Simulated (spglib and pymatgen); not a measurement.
Space group R-3m, hexagonal axes (No. 166); a = b = 4.786 Å, c = 34.916 Å, α = β = 90.00°, γ = 120.00°

| atom | site | symmetry | x | y | z |
|---|---|---|---|---|---|
| K | 3a | -3m | 0.0000 | 0.0000 | 0.0000 |
| K | 6c | 3m | 0.0000 | 0.0000 | 0.2223 |

**Question.** Expand the sites to the full conventional cell.

**Answer.** 9 atoms, in fractional coordinates:

| atom | x | y | z |
|---|---|---|---|
| K | 0.0000 | 0.0000 | 0.0000 |
| K | 0.3333 | 0.6667 | 0.6667 |
| K | 0.6667 | 0.3333 | 0.3333 |
| K | 0.0000 | 0.0000 | 0.2223 |
| K | 0.0000 | 0.0000 | 0.7777 |
| K | 0.3333 | 0.6667 | 0.4444 |
| K | 0.3333 | 0.6667 | 0.8890 |
| K | 0.6667 | 0.3333 | 0.1110 |
| K | 0.6667 | 0.3333 | 0.5556 |

Structure: Materials Project mp-1184764, relaxed with DFT. By spglib and pymatgen, symprec 0.01 Å.
